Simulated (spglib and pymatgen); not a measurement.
Rb$_{2}$AgI$_{3}$ structure problem

The cell below is in an arbitrary setting: basis, origin, orientation and order of atoms are not standard.

```yaml
crystal:
  lattice:
    - [-9.58699, -5.07697, 3.77249]
    - [5.96394, -16.19249, 15.43372]
    - [2.47603, 2.61910, 3.36754]
  atoms:
    - { symbol: Ag, position: [0.25777, 0.93392, 0.00129] }
    - { symbol: Ag, position: [0.53267, 0.43392, 0.27619] }
    - { symbol: Ag, position: [0.53025, 0.16144, 0.04625] }
    - { symbol: Ag, position: [0.80515, 0.66144, 0.32115] }
    - { symbol: I, position: [0.98208, 0.72698, 0.43254] }
    - { symbol: I, position: [0.62908, 0.19503, 0.61149] }
    - { symbol: I, position: [0.44052, 0.57426, 0.04370] }
    - { symbol: I, position: [0.43384, 0.40033, 0.71095] }
    - { symbol: I, position: [0.08084, 0.86838, 0.88990] }
    - { symbol: I, position: [0.63914, 0.69503, 0.62155] }
    - { symbol: I, position: [0.42378, 0.90033, 0.70089] }
    - { symbol: I, position: [0.99368, 0.52110, 0.65002] }
    - { symbol: I, position: [0.06924, 0.07426, 0.67242] }
    - { symbol: I, position: [0.22224, 0.22698, 0.67270] }
    - { symbol: I, position: [0.62240, 0.02110, 0.27874] }
    - { symbol: I, position: [0.84068, 0.36838, 0.64974] }
    - { symbol: Rb, position: [0.32941, 0.75549, 0.75136] }
    - { symbol: Rb, position: [0.81789, 0.25549, 0.23984] }
    - { symbol: Rb, position: [0.89985, 0.00963, 0.06766] }
    - { symbol: Rb, position: [0.16307, 0.58573, 0.25478] }
    - { symbol: Rb, position: [0.32375, 0.08573, 0.41546] }
    - { symbol: Rb, position: [0.73351, 0.83987, 0.57108] }
    - { symbol: Rb, position: [0.73917, 0.50963, 0.90698] }
    - { symbol: Rb, position: [0.24503, 0.33987, 0.08260] }
```

Determine the space group and list the independent atoms.

Orthorhombic, point group mmm, Pearson symbol oP24; the primitive cell holds 24 atoms. Sites, in one of the equivalent choices of origin:

Space group Pnma (No. 62); a = 10.3724 Å, b = 4.9326 Å, c = 20.1009 Å, α = β = γ = 90.00°

| atom | site | symmetry | x | y | z |
|---|---|---|---|---|---|
| Rb | 4c | .m. | 0.0803 | 0.2500 | 0.7119 |
| Rb | 4c | .m. | 0.2558 | 0.2500 | 0.4578 |
| Ag | 4c | .m. | 0.1374 | 0.2500 | 0.1362 |
| I | 4c | .m. | 0.1856 | 0.2500 | 0.2766 |
| I | 4c | .m. | 0.3799 | 0.2500 | 0.0707 |
| I | 4c | .m. | 0.0050 | 0.7500 | 0.1027 |

Structure: Materials Project mp-23399, relaxed with DFT. (spglib and pymatgen; tolerance 0.01 Å.)
